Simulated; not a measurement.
## Worked example: self-consistent single point of Cu₂SnHgO₄ (I-4, 8 atoms in the cell) in the unnamed code

Method: PBE (plane waves, PAW; the unnamed code).

The input file:

Input for a build of the unnamed code from before 0.2:
```yaml
crystal:
  lattice:
    - [-2.30999500, 2.30999500, 4.62722500]
    - [2.30999500, -2.30999500, 4.62722500]
    - [2.30999500, 2.30999500, -4.62722500]
  atoms:
    - { symbol: Cu, position: [0.00000000, 0.00000000, 0.00000000] }
    - { symbol: Cu, position: [0.75000000, 0.25000000, 0.50000000] }
    - { symbol: Hg, position: [0.25000000, 0.75000000, 0.50000000] }
    - { symbol: Sn, position: [0.50000000, 0.50000000, 0.00000000] }
    - { symbol: O, position: [0.62900000, 0.62800000, 0.51300000] }
    - { symbol: O, position: [0.11500000, 0.11600000, 0.48700000] }
    - { symbol: O, position: [0.37200000, 0.88500000, 0.00100000] }
    - { symbol: O, position: [0.88400000, 0.37100000, 0.99900000] }
kpoints:
  mp_grid: { grid: [8, 8, 8] }
hamiltonian:
  xc: pbe
  pseudopotentials: { kind: paw }
scf:
  occupations: { method: fermi_dirac, width: 0.136 }
output:
  forces: true
  eigenvalues: true
  stress: true
```

Output (repeated stretches shortened):

```
WARN basis.ecutwfc = 420 eV, the default
WARN dft: RAYON_NUM_THREADS=1 ignored (pool sized by the plan → 1); use --threads N
scf.n_bands auto-derived: 59 (N_el = 96.0; filled up to band 48; 58 by the electrons, moments and atoms)
Pseudopotentials: kind: paw
Pseudopotential: Cu, paw, valence charge 19
Pseudopotential: Hg, paw, valence charge 20
Pseudopotential: Sn, paw, valence charge 14
Pseudopotential: O, paw, valence charge 6
Crystal: 8 atoms, lattice volume = 98.765 Å³
Basis set: ecut = 420 eV, 1975 PW (Γ), exchange–correlation on 80×80×80 points (8 copies of the dense FFT grid, shifted against one another)
Bands: 59, of which v1, the nominal top of the filled ones, is band 48 counted from 1 (47 counted from 0)
Symmetry: 4 space group operations
Space group: I-4 (ITA 82), of the structure as read, at distance tolerance 4.6e-5 Å
k-points: 78 of 512 (time reversal used)
Initial density: superposition of atomic densities (neutral atoms: chi_scale 0, normalization atom), corrected by the library's trained network
Initial wavefunctions: pseudopotential atomic-orbital guess
Eigensolver: davidson
Functional: x = pbe(κ = 0.804, μ = 0.2195149727645171), c = pbe(β = 0.06672455060314922)
SCF iter   1: F=—  HF=-35349.912163 eV  |F-HF|=—  |Δ(HF+E_count)|=         —  Δρ=1.88e-2  dr2=3.03e-1  ethr=1.77e-3  ⟨swp⟩=5.5  Hψ=16720  notcnv=0  defer=98
all-band conjugate gradients solve this SCF's bands
preconditioner: auto → LDOS
SCF iter   2: F=—  HF=-35349.887541 eV  |F-HF|=—  |Δ(HF+E_count)|=   2.46e-2  Δρ=5.42e-3  dr2=3.08e-2  ethr=3.15e-4  ⟨swp⟩=1.1  Hψ=5313  notcnv=0  defer=134
SCF iter   3: F=—  HF=-35349.895722 eV  |F-HF|=—  |Δ(HF+E_count)|=   8.18e-3  Δρ=1.17e-2  dr2=9.29e-2  ethr=3.21e-5  ⟨swp⟩=2.0  Hψ=8120  notcnv=0  defer=134  recentre
SCF iter   4: F=—  HF=-35349.882910 eV  |F-HF|=—  |Δ(HF+E_count)|=   1.28e-2  Δρ=1.07e-3  dr2=4.41e-4  ethr=3.21e-5  ⟨swp⟩=2.0  Hψ=7919  notcnv=0  defer=134
SCF iter   5: F=—  HF=-35349.883182 eV  |F-HF|=—  |Δ(HF+E_count)|=   2.72e-4  Δρ=3.37e-4  dr2=7.71e-5  ethr=4.59e-7  ⟨swp⟩=2.0  Hψ=8078  notcnv=0  defer=134
SCF iter   6: F=—  HF=-35349.883208 eV  |F-HF|=—  |Δ(HF+E_count)|=   2.59e-5  Δρ=3.77e-5  dr2=9.47e-7  ethr=8.03e-8  ⟨swp⟩=2.0  Hψ=5917  notcnv=0  defer=134
SCF iter   7: F=—  HF=-35349.883209 eV  |F-HF|=—  |Δ(HF+E_count)|=   1.20e-6  Δρ=3.26e-5  dr2=7.93e-7  ethr=1.04e-10  ⟨swp⟩=10.0  Hψ=22548  notcnv=0
SCF iter   8: F=-35349.883209 eV  HF=-35349.883209 eV  |F-HF|=4.30e-8  |Δ(HF+E_count)|=   4.59e-8  Δρ=8.47e-6  dr2=6.68e-8  ethr=1.04e-10  ⟨swp⟩=3.3  Hψ=15149  notcnv=0
SCF 1 converged in 8 iterations: F = -35349.883209 eV  dr2 = 6.68e-8
SCF converged after 8 iterations
Free energy (F): -35349.883209 eV
Harris-Foulkes:  -35349.883209 eV  (|F-HF|=4.30e-8)
Internal energy: -35349.651077 eV  (E = F + TS)
E sigma→0 (E₀):  -35349.767143 eV
Entropy (-TS):   -0.232132 eV (-29.017 meV/atom)
Fermi energy:    13.229902 eV
--- Per-component energies (eV) ---
  E_band       = -1223.810689
  E_kinetic    = 2103.966535
  E_local      = -14344.933082  (includes V_loc(G=0)·N_el)
  E_nonlocal   = 1040.904752
  E_hartree    = 6410.186634
  E_xc         = -1075.219180
  E_vxc        = -964.369834  (∫ρ·V_xc dr)
  E_paw        = -18061.224293  (= ΣΔE_a)
  E_vpaw       = -1879.774524  (= ΣTr[D̂ρ^β])
  E_aug_tail   = 0.011562  (compensation charges beyond the density's cutoff)
  E_ewald      = -11423.344005
  E_smearing   = -0.232132  (= −TS)
  E_closure    = 0.000000  (closes the sum)
  Σ components = -35349.883209   (vs F -35349.883209, Δ=0.00e0)
--- Forces (eV/Å), atoms counted from 1 ---
  atom   1  Cu    -0.00000000    -0.00000000     0.00000000
  atom   2  Cu    -0.00000000    -0.00000000     0.00000000
  atom   3  Hg    -0.00000000    -0.00000000     0.00000000
  atom   4  Sn    -0.00000000    -0.00000000     0.00000000
  atom   5  O     -2.59750412     1.93351255     2.55663945
  atom   6  O      2.59750412    -1.93351255     2.55663945
  atom   7  O      1.93351255     2.59750412    -2.55663945
  atom   8  O     -1.93351255    -2.59750412    -2.55663945
  max |Σ_I F_I| component: 8.88e-16 eV/Å
--- Stress (GPa, compression-positive) ---
       31.556458       0.000001      -0.000000
       -0.000001      31.556458      -0.000000
       -0.000000      -0.000000      31.497523
  P = ⅓ Tr σ = 31.5368 GPa (315.368 kbar)
  The stress holds the Pulay correction. Without it, at fixed plane waves, as pw.x and ABINIT print it: P = 30.9250 GPa
--- Band table (eV; the first three rows and the last of 78) ---
  k-point 0: bands = ["-101.2693", "-98.2770", "-98.2767", "-55.7043", "-55.7043", "-55.6914", "-55.6914", "-55.6907", "-55.6638", "-49.8443", "-49.8443", "-49.8428", "-9.3979", "-9.3979", "-9.3759", "-9.0204", "-9.0164", "-7.4609", "-6.1175", [...]
  k-point 1: bands = ["-101.2693", "-98.2770", "-98.2767", "-55.7043", "-55.7042", "-55.6914", "-55.6914", "-55.6907", "-55.6638", "-49.8443", "-49.8443", "-49.8428", "-9.4028", "-9.4013", "-9.3782", "-9.0197", "-9.0149", "-7.3795", "-6.1444", [...]
  k-point 2: bands = ["-101.2693", "-98.2769", "-98.2767", "-55.7043", "-55.7042", "-55.6914", "-55.6914", "-55.6906", "-55.6638", "-49.8443", "-49.8443", "-49.8428", "-9.4125", "-9.4085", "-9.3855", "-9.0181", "-9.0114", "-7.1728", "-6.2574", [...]
  k-point 77: bands = ["-101.2693", "-98.2769", "-98.2767", "-55.7043", "-55.7043", "-55.6914", "-55.6914", "-55.6906", "-55.6638", "-49.8443", "-49.8443", "-49.8428", "-9.3975", "-9.3952", "-9.3952", "-9.0197", "-9.0179", "-7.0390", "-6.5518", [...]
```

The run converged in 8 iterations.

The starting cell was generated: these elements placed on a structure prototype, without a prior relaxation; it need not be a known phase or ordering of this composition. Spin-orbit coupling is off. Spin polarisation is off, so a magnetic state, if there is one, cannot be reached. With a pressure of about 32 GPa the cell is away from its equilibrium volume at this level. Forces in this geometry exceed 1 eV/Å. The unnamed code's pressure includes its estimate of the finite-basis (Pulay) stress. Without the estimate this run gives 30.93 GPa. The run gives no clean gap (levels at the Fermi energy touch, overlap or are partly filled at this smearing), which alone does not show that the compound is a metal.

Cost on one core of a shared machine: roughly 30 s.
